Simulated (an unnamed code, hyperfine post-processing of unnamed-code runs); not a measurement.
# A contact shift by hand: 7Li in Li2MgCu2Si4O12

A spin-polarised calculation (DFT, PBEsol+U, plane-wave PAW, default files (PAW set soft_2), collinear spin, scalar-relativistic; the unnamed code) with all Cu moments parallel (S = 0.5 each) puts a spin density ρ↑ − ρ↓ of -0.001914 e/Å³, counted along the moments, at one Li nucleus (2 Cu through links of 88° (1) and 103° (2)). Take g = 2, spin-only moments and Θ = 0 K (a pure Curie law); γ/2π of 7Li is 16.5483 MHz/T.

**Task.** Find the contact field, the hyperfine constant and the contact shift at 298 K and 290 K, supposing that the crystal is a paramagnet with these local moments at both.

1. A spin density ρ_s carries a moment density μB ρ_s, and the contact field is B_c = (2μ₀/3) μB ρ_s. For 1 e/Å³ that is 7.769 T, so B_c = -0.01487 T.

2. With H = A S·I summed over the ions, A = γB_c/(2πS) = 16.5483 × −0.01487 / 0.5 = -0.492 MHz.

3. In a field B0 the paramagnet reaches only a fraction of saturation, M/M_sat = g μB (S + 1) B0 / [3 k_B (T − Θ)]. At 298 K this is 2.2541e-03 per tesla, or 1.06 % at 4.7 T.

4. The shift is that fraction of B_c over B0, so B0 drops out: δ = -0.01487 × 2.2541e-03 × 10⁶ = -34 ppm at 298 K.

5. At 290 K it scales by (298 − Θ)/(290 − Θ) = 1.028, to -34 ppm.

6. The sign says that the spin at the nucleus is opposite to the Cu moments, as where spin polarisation outweighs delocalisation. Over this level and the 2 others of the session's ladder with the same moment and an open gap (any hybrids aside), the field runs from -0.0158 to -0.0140 T. Spin flips in this cell gave a rough Θ of -44 K, not relied on, which would scale the first shift by 0.87. Orbital and pseudocontact parts are not included.

Measured cost of this study's runs, whether or not they are used above (unnamed code, PBEsol+U, spin-polarised, Li2MgCu2Si4O12, 21 atoms, cutoff 420 eV), all on 4 threads of Arm Neoverse V2, shared host:

| run | k-mesh | runs | wall time |
| --- | --- | --- | --- |
| relaxation of atoms and fields at the nuclei | 4×4×3 | 1 | 3.1 min |
| SCF and fields at the nuclei | 5×4×3 | 4 | 47 to 67 s each |
| SCF and fields at the nuclei (altered settings) | 5×4×3 | 1 | 60 s |

[Hosts, paths, dates, database ids (printed as entryN), source tags and the programs' standing remarks are cut or masked in the printed files.]
